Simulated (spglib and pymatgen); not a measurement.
**RbSnCl₃: one structure**

A powder of RbSnCl$_{3}$ is trigonal.

Simulated powder pattern, Cu Kα, λ = 1.54184 Å (kinematic, ideal powder, no thermal factors, no anomalous dispersion; the 18 strongest lines at most, above 1 %, up to 2θ = 90°):

```csv
2θ (°),I/Imax (%)
15.83,44
22.25,91
22.67,93
26.36,20
31.98,100
36.15,27
39.04,43
39.30,58
40.06,19
45.39,25
46.30,27
51.32,18
51.94,18
60.11,10
61.39,17
61.57,22
71.42,12
88.15,10
```

Problem. Index the lines and give the lattice centring and cell parameters.

Solution. Centring R, a = b = 7.992 Å, c = 19.039 Å, α = β = 90.00°, γ = 120.00°. Lines: 15.83° (0 1 -1 2), 22.25° (1 1 -2 0), 22.67° (1 0 -1 4), 26.36° (1 1 -2 3), 31.98° (0 2 -2 4), 36.15° (1 1 -2 6), 39.04° (3 0 -3 0), 39.30° (2 1 -3 4), 40.06° (0 1 -1 8), 45.39° (2 2 -4 0), 46.30° (2 0 -2 8), 51.32° (1 3 -4 4), 51.94° (1 2 -3 8), 60.11° (2 1 -3 10), 61.39° (4 1 -5 0), 61.57° (3 2 -5 4), 71.42° (2 3 -5 8), 88.15° (5 2 -7 0). The structure behind the pattern has space group R3c, hexagonal axes (No. 161); the lines alone need not fix it.

Coordinates from mp-998611 of the Materials Project (computed, not measured). Analysis: spglib and pymatgen, 0.01 Å.
